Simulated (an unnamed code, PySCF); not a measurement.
Molecule: C₂N₂, charge 0, multiplicity 1. 
Geometry from a B3LYP-D3(BJ)/def2-TZVP (unnamed code) optimisation:
SMILES: N#CC#N
```xyz
4

N      0.0000     0.0000    -1.8403
C      0.0000     0.0000    -0.6880
C      0.0000     0.0000     0.6880
N      0.0000     0.0000     1.8403
```
Charge 0, spin multiplicity 1.

Property: atomisation energy (electronic, to ground-state atoms), in eV. Cores are frozen in the correlated levels unless marked. Open shells are spin-unrestricted. Spin-orbit coupling is left out. Non-relativistic unless marked X2C. The coupled-cluster limit lacks core correlation, which all-electron functionals hold. Basis-set limits of correlation are two-point, X^-3; Hartree-Fock from the larger set.

```json
[
 {"level": "BP86/def2-TZVPD", "program": "PySCF", "atomisation energy (eV)": "23.15"},
 {"level": "B3LYP/def2-TZVPD", "program": "unnamed code", "atomisation energy (eV)": "21.83"}
]
```

### Question
What does CCSD(T)/CBS(aug-cc-pVTZ,aug-cc-pVQZ) (unnamed code) give?

### Answer
21.60 eV
